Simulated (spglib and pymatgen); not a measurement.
Space group Pnma (No. 62); a = 5.9984 Å, b = 4.5114 Å, c = 14.7056 Å, α = β = γ = 90.00°

| atom | site | symmetry | x | y | z |
|---|---|---|---|---|---|
| Li | 4c | .m. | 0.1202 | 0.2500 | 0.4272 |
| B | 4c | .m. | 0.0807 | 0.2500 | 0.5974 |
| H | 4c | .m. | 0.3943 | 0.2500 | 0.2881 |
| H | 8d | 1 | 0.0196 | 0.0707 | 0.1301 |
| H | 4c | .m. | 0.2433 | 0.7500 | 0.0544 |
| H | 4c | .m. | 0.0801 | 0.7500 | 0.4549 |
| H | 8d | 1 | 0.0731 | 0.0305 | 0.6464 |
| N | 4c | .m. | 0.4199 | 0.2500 | 0.3570 |

Task: List the strongest reflections for Cu Kα radiation (λ = 1.54184 Å).

Result: Simulated powder pattern, Cu Kα, λ = 1.54184 Å (kinematic, ideal powder, no thermal factors, no anomalous dispersion; the 30 strongest lines at most, above 1 %, up to 2θ = 90°):

| 2θ (°) | I/Imax (%) | hkl |
|---|---|---|
| 12.04 | 6.7 | (002) |
| 15.96 | 5.1 | (101) |
| 19.09 | 2.9 | (102) |
| 20.59 | 25 | (011) |
| 23.44 | 27 | (103) |
| 24.21 | 60 | (004) |
| 25.44 | 46 | (111) |
| 27.55 | 100 | (112) |
| 29.79 | 15 | (200) |
| 30.42 | 18 | (201) |
| 30.79 | 8.8 | (113) |
| 33.95 | 2.7 | (105) |
| 34.85 | 2.7 | (114) |
| 36.47 | 9.3 | (015) |
| 38.05 | 6.0 | (212) |
| 38.75 | 9.0 | (204) |
| 39.54 | 4.0 | (115) |
| 39.97 | 14 | (020) |
| 43.08 | 9.0 | (205) |
| 44.71 | 9.2 | (116) |
| 45.76 | 7.5 | (107) |
| 46.85 | 6.2 | (123) |
| 47.28 | 3.8 | (024) |
| 50.30 | 8.9 | (311) |
| 51.04 | 2.9 | (221) |
| 52.30 | 8.8 | (216) |
| 53.50 | 6.3 | (313) |
| 59.54 | 2.9 | (315) |
| 60.21 | 3.2 | (225) |
| 62.35 | 5.2 | (127) |

The structure is the DFT-relaxed one (GGA, GGA+U or r2SCAN) of Materials Project entry mp-1203555. By spglib and pymatgen, symprec 0.01 Å.
